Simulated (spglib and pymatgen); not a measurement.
ErAgTe2 in P-42₁m

Space group P-42₁m (No. 113); a = b = 7.1132 Å, c = 4.6240 Å, α = β = γ = 90.00°

```tsv
atom	site	symmetry	x	y	z
Er	2c	2.mm	0.0000	0.5000	0.2024
Ag	2a	-4..	0.0000	0.0000	0.0000
Te	4e	..m	0.2980	0.2020	0.2849
```

All Er atoms are moved by 0.15 Å along [111], the rest is kept.

Task: Give the symmetry of the changed crystal and its independent sites.

Result: Monoclinic, point group m (order 2, from 8), Pearson symbol mS16. (No energy is implied.) Sites in one of the equivalent settings:

Space group Cm (No. 8); a = 10.060 Å, b = 10.060 Å, c = 4.624 Å, α = 90.00°, β = 90.00°, γ = 90.00°

```
atom  site  symmetry       x       y       z
----  ----  --------  ------  ------  ------
Er      2a         m  0.0135  0.5000  0.2159
Er      2a         m  0.0135  0.0000  0.8112
Ag      4b         1  0.2500  0.2500  0.0000
Te      4b         1  0.0000  0.2020  0.2849
Te      2a         m  0.2020  0.5000  0.7151
Te      2a         m  0.2980  0.0000  0.7151
```

Coordinates from mp-12902 of the Materials Project (computed, not measured). (spglib and pymatgen; tolerance 0.01 Å.)
